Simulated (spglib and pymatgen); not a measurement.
ZrBr in P-3m1

Space group P-3m1 (No. 164); a = b = 3.4544 Å, c = 9.9889 Å, α = β = 90.00°, γ = 120.00°

| atom | site | symmetry | x | y | z |
|---|---|---|---|---|---|
| Zr | 2d | 3m. | 0.3333 | 0.6667 | 0.3765 |
| Br | 2d | 3m. | 0.6667 | 0.3333 | 0.1826 |

What layers does a cut along (100) meet, and what is the surface unit cell?

Surface mesh 3.454 Å × 9.989 Å, angle 90.0°, area 34.51 Å². The stacking repeats (up to a lateral shift) every 2.992 Å. Layers (atoms within 0.1 Å grouped), per mesh:

```json
[
 {"layer": "1", "height (Å)": "0.00", "atoms": "Br Zr", "gap to next (Å)": "1.00"},
 {"layer": "2", "height (Å)": "1.00", "atoms": "Br Zr", "gap to next (Å)": "1.99"}
]
```

Coordinates from mp-1066783 of the Materials Project (computed, not measured). Analysis: spglib and pymatgen, 0.01 Å.
